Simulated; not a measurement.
Relaxation of [Si(Me)3Cl]+ (intended: bonds 1 Cl–Si, 9 C–H, 3 C–Si; torsions set: C1-Si2-C3-H9 = 180 deg, C1-Si2-C4-H12 = 180 deg). Method: PBE0/def2-TZVP, unrestricted as run.

Input for the program:
```yaml
crystal:
  periodic: [false, false, false]
  atoms:
    - { symbol: C, position_ang: [-0.7537, 1.6067, -0.3828] }
    - { symbol: Si, position_ang: [0.1569, 0.1259, 0.3957] }
    - { symbol: C, position_ang: [1.6308, -0.4033, -0.6886] }
    - { symbol: C, position_ang: [-1.038, -1.3328, 0.6653] }
    - { symbol: Cl, position_ang: [0.8795, 0.7057, 2.2181] }
    - { symbol: H, position_ang: [-1.1592, 1.3519, -1.357] }
    - { symbol: H, position_ang: [-1.5798, 1.9356, 0.2412] }
    - { symbol: H, position_ang: [-0.0885, 2.455, -0.5154] }
    - { symbol: H, position_ang: [2.1584, -1.2478, -0.2545] }
    - { symbol: H, position_ang: [1.3043, -0.6956, -1.6818] }
    - { symbol: H, position_ang: [2.3481, 0.4043, -0.8029] }
    - { symbol: H, position_ang: [-0.5286, -2.1826, 1.1089] }
    - { symbol: H, position_ang: [-1.4752, -1.6646, -0.2722] }
    - { symbol: H, position_ang: [-1.8551, -1.058, 1.326] }
basis:
  gaussian: { orbitals: def2-TZVP }
hamiltonian:
  xc: pbe0
total_charge: 1
magnetization:
  spin_polarized: true
  initial_magnetization: 1
relax:
  f_tol: 0.004
  max_steps: 150
  escape_saddle: false
```

Output:

```
[...]
mean field evaluation 1: about -23619.2429 eV, gradient 6.8e1 eV
mean field evaluation 2: about -23599.3585 eV, gradient 8.5e1 eV
mean field evaluation 4: about -23638.4444 eV, gradient 1.9e1 eV
mean field evaluation 8: about -23640.9394 eV, gradient 1.4e0 eV
mean field evaluation 16: about -23641.0129 eV, gradient 6.1e-2 eV
mean field evaluation 32: about -23641.0173 eV, gradient 3.0e-5 eV
mean field evaluation 64: about -23641.0177 eV, gradient 2.0e-6 eV
mean field -23641.01848514 eV, -868.7914048711 hartree, gradient 2.1e-6 eV, S^2 0.756573; 10 other end points of the search recorded, 0 dependent functions left out
the calculation of the forces begins
reference -23641.01851857 eV, -868.7914060995 hartree; 29, 28 occupied and 192, 193 virtual orbitals, 1472 factors
relax step   1: F+E_penalty+E_count = -23641.01848514 eV  Δ(F+E_penalty+E_count) = +0.000e0 eV  max|allowed force component| = 2.413e0 eV/Å  Δτ_max = 0.0000 Å  (349 SCF iters, accepted)
these checks for a lower state are left out or cut short: starts, cluster_reference, orbital_swaps, neighbouring_geometries, increment
integrals: 0.17 GiB planned
1472 factors; their error is unknown
mean field: 1.92 GiB planned
mean field evaluation 96: about -23641.3530 eV, gradient 2.4e-5 eV
mean field -23641.35304834 eV, -868.8036998418 hartree, gradient 2.4e-5 eV, S^2 0.755995; 1 other end points of the search recorded, 0 dependent functions left out
the calculation of the forces begins
reference -23641.35308176 eV, -868.8037010701 hartree; 29, 28 occupied and 192, 193 virtual orbitals, 1472 factors
relax step   2: F+E_penalty+E_count = -23641.35304834 eV  Δ(F+E_penalty+E_count) = -3.346e-1 eV  max|allowed force component| = 1.617e0 eV/Å  Δτ_max = 0.1768 Å  (56 SCF iters, accepted)
these checks for a lower state are left out or cut short: starts, cluster_reference, orbital_swaps, neighbouring_geometries, increment
integrals: 0.17 GiB planned
1472 factors; their error is unknown
mean field: 1.93 GiB planned
mean field -23641.53985215 eV, -868.8105647553 hartree, gradient 1.8e-5 eV, S^2 0.755263; 0 other end points of the search recorded, 0 dependent functions left out
the calculation of the forces begins
reference -23641.53988554 eV, -868.8105659824 hartree; 29, 28 occupied and 192, 193 virtual orbitals, 1472 factors
relax step   3: F+E_penalty+E_count = -23641.53985215 eV  Δ(F+E_penalty+E_count) = -1.868e-1 eV  max|allowed force component| = 7.453e-1 eV/Å  Δτ_max = 0.0989 Å  (43 SCF iters, accepted)
these checks for a lower state are left out or cut short: starts, cluster_reference, orbital_swaps, neighbouring_geometries, increment
integrals: 0.17 GiB planned
1472 factors; their error is unknown
mean field: 1.92 GiB planned
mean field -23641.60869023 eV, -868.8130945082 hartree, gradient 2.4e-5 eV, S^2 0.754863; 0 other end points of the search recorded, 0 dependent functions left out
the calculation of the forces begins
reference -23641.60872375 eV, -868.8130957400 hartree; 29, 28 occupied and 192, 193 virtual orbitals, 1472 factors
relax step   4: F+E_penalty+E_count = -23641.60869023 eV  Δ(F+E_penalty+E_count) = -6.884e-2 eV  max|allowed force component| = 4.641e-1 eV/Å  Δτ_max = 0.0699 Å  (36 SCF iters, accepted)
these checks for a lower state are left out or cut short: starts, cluster_reference, orbital_swaps, neighbouring_geometries, increment
integrals: 0.17 GiB planned
1472 factors; their error is unknown
mean field: 1.92 GiB planned
mean field -23641.62543263 eV, -868.8137097800 hartree, gradient 1.5e-5 eV, S^2 0.754669; 0 other end points of the search recorded, 0 dependent functions left out
the calculation of the forces begins
reference -23641.62546609 eV, -868.8137110095 hartree; 29, 28 occupied and 192, 193 virtual orbitals, 1472 factors
relax step   5: F+E_penalty+E_count = -23641.62543263 eV  Δ(F+E_penalty+E_count) = -1.674e-2 eV  max|allowed force component| = 2.124e-1 eV/Å  Δτ_max = 0.0333 Å  (36 SCF iters, accepted)
these checks for a lower state are left out or cut short: starts, cluster_reference, orbital_swaps, neighbouring_geometries, increment
integrals: 0.17 GiB planned
1472 factors; their error is unknown
mean field: 1.92 GiB planned
mean field evaluation 128: about -23641.6287 eV, gradient 1.8e-5 eV
mean field -23641.62868797 eV, -868.8138294116 hartree, gradient 1.8e-5 eV, S^2 0.754657; 0 other end points of the search recorded, 0 dependent functions left out
the calculation of the forces begins
reference -23641.62872136 eV, -868.8138306384 hartree; 29, 28 occupied and 192, 193 virtual orbitals, 1472 factors
relax step   6: F+E_penalty+E_count = -23641.62868797 eV  Δ(F+E_penalty+E_count) = -3.255e-3 eV  max|allowed force component| = 7.140e-2 eV/Å  Δτ_max = 0.0265 Å  (34 SCF iters, accepted)
these checks for a lower state are left out or cut short: starts, cluster_reference, orbital_swaps, neighbouring_geometries, increment
integrals: 0.17 GiB planned
1472 factors; their error is unknown
mean field: 1.92 GiB planned
mean field -23641.62920533 eV, -868.8138484240 hartree, gradient 1.6e-5 eV, S^2 0.754666; 0 other end points of the search recorded, 0 dependent functions left out
the calculation of the forces begins
reference -23641.62923873 eV, -868.8138496513 hartree; 29, 28 occupied and 192, 193 virtual orbitals, 1472 factors
relax step   7: F+E_penalty+E_count = -23641.62920533 eV  Δ(F+E_penalty+E_count) = -5.174e-4 eV  max|allowed force component| = 2.212e-2 eV/Å  Δτ_max = 0.0103 Å  (35 SCF iters, accepted)
these checks for a lower state are left out or cut short: starts, cluster_reference, orbital_swaps, neighbouring_geometries, increment
integrals: 0.17 GiB planned
1472 factors; their error is unknown
mean field: 1.92 GiB planned
mean field -23641.62929407 eV, -868.8138516852 hartree, gradient 2.4e-5 eV, S^2 0.754657; 0 other end points of the search recorded, 0 dependent functions left out
the calculation of the forces begins
reference -23641.62932745 eV, -868.8138529119 hartree; 29, 28 occupied and 192, 193 virtual orbitals, 1472 factors
relax step   8: F+E_penalty+E_count = -23641.62929407 eV  Δ(F+E_penalty+E_count) = -8.874e-5 eV  max|allowed force component| = 1.203e-2 eV/Å  Δτ_max = 0.0039 Å  (28 SCF iters, accepted)
these checks for a lower state are left out or cut short: starts, cluster_reference, orbital_swaps, neighbouring_geometries, increment
integrals: 0.17 GiB planned
1472 factors; their error is unknown
mean field: 1.92 GiB planned
mean field -23641.62931030 eV, -868.8138522815 hartree, gradient 2.1e-5 eV, S^2 0.754654; 0 other end points of the search recorded, 0 dependent functions left out
the calculation of the forces begins
reference -23641.62934368 eV, -868.8138535083 hartree; 29, 28 occupied and 192, 193 virtual orbitals, 1472 factors
relax step   9: F+E_penalty+E_count = -23641.62931030 eV  Δ(F+E_penalty+E_count) = -1.623e-5 eV  max|allowed force component| = 3.783e-3 eV/Å  Δτ_max = 0.0016 Å  (28 SCF iters, accepted)
integrals: 0.17 GiB planned
1472 factors; their error is unknown
mean field: 1.92 GiB planned
mean field evaluation 160: about -23641.6293 eV, gradient 5.7e-2 eV
mean field -23641.62931030 eV, -868.8138522815 hartree, gradient 2.1e-5 eV, S^2 0.754654; 1 other end points of the search recorded, 0 dependent functions left out
the calculation of the forces begins
reference -23641.62934368 eV, -868.8138535083 hartree; 29, 28 occupied and 192, 193 virtual orbitals, 1472 factors
Total energy: -23641.62934368 eV, -868.8138535083 hartree
Atom 0 at    -0.773367     1.624927    -0.409209 Å, force     0.000186    -0.000193     0.000345 eV/Å
Atom 1 at     0.270748    -0.078806     0.479753 Å, force    -0.000442     0.003783     0.001963 eV/Å
Atom 2 at     1.633632    -0.346265    -0.723037 Å, force     0.002264    -0.001510    -0.001339 eV/Å
Atom 3 at    -1.093695    -1.295976     0.660063 Å, force    -0.001122    -0.002604     0.000352 eV/Å
Atom 4 at     0.830654     0.806918     2.192003 Å, force    -0.000244    -0.000929    -0.001117 eV/Å
Atom 5 at    -1.061387     1.114921    -1.327228 Å, force    -0.000632    -0.001077    -0.002069 eV/Å
Atom 6 at    -1.550077     1.804707     0.328806 Å, force    -0.000480     0.000422     0.001045 eV/Å
Atom 7 at     0.029100     2.354555    -0.472097 Å, force     0.000776     0.000879     0.000374 eV/Å
Atom 8 at     2.239830    -1.174388    -0.332808 Å, force     0.000950    -0.000316    -0.000300 eV/Å
Atom 9 at     1.248427    -0.635817    -1.703002 Å, force    -0.000342     0.000409     0.000348 eV/Å
Atom 10 at     2.279216     0.527788    -0.818872 Å, force    -0.000925     0.000495     0.000226 eV/Å
Atom 11 at    -0.661495    -2.184698     1.138515 Å, force    -0.000515    -0.000856     0.000467 eV/Å
Atom 12 at    -1.494770    -1.591033    -0.311860 Å, force     0.000197     0.000589     0.000100 eV/Å
Atom 13 at    -1.896916    -0.926434     1.298974 Å, force     0.000328     0.000910    -0.000395 eV/Å
Dipole moment:    -0.328248    -0.008193    -0.652889 e Å
```

Vibrations at the relaxed geometry, end of the output:

```
Atom 6 at    -1.550077     1.804707     0.328806 Å, force    -0.000425     0.000441     0.001039 eV/Å
Atom 7 at     0.029100     2.354556    -0.472097 Å, force     0.000737     0.000864     0.000416 eV/Å
Atom 8 at     2.239830    -1.174387    -0.332809 Å, force     0.000913    -0.000350    -0.000327 eV/Å
Atom 9 at     1.248427    -0.635817    -1.703002 Å, force    -0.000284     0.000398     0.000347 eV/Å
Atom 10 at     2.279216     0.527788    -0.818872 Å, force    -0.000926     0.000485     0.000237 eV/Å
Atom 11 at    -0.661495    -2.184698     1.138515 Å, force    -0.000501    -0.000873     0.000415 eV/Å
Atom 12 at    -1.494770    -1.591033    -0.311860 Å, force     0.000176     0.000550     0.000139 eV/Å
Atom 13 at    -1.896916    -0.926434     1.298974 Å, force     0.000340     0.000906    -0.000389 eV/Å
Dipole moment:    -0.328246    -0.008196    -0.652886 e Å
Vibrations: 113.50 130.35 141.79 142.77 157.64 205.07 208.81 220.80 321.30 493.93 494.06 533.35 666.81 696.51 732.04 795.11 811.54 869.56 1082.60 1252.98 1276.61 1380.39 1398.49 1400.39 1412.97 1418.53 1435.17 3032.75 3036.09 3069.98 3123.24 3125.62 3165.49 3166.01 3234.76 3252.33 cm⁻¹, zero-point energy 2.975578 eV
```

Outcome: the intended bonds are there; minimum. <S²> = 0.75. Bonds are judged by distance (1.2 times the sum of covalent radii, 1.32 for bridging hydrogen, 1.5 where pieces are held stiffly; atoms across a flat four-ring of two O, N, S or halogen bridges, and doubly bridged s-block atoms, are not joined).
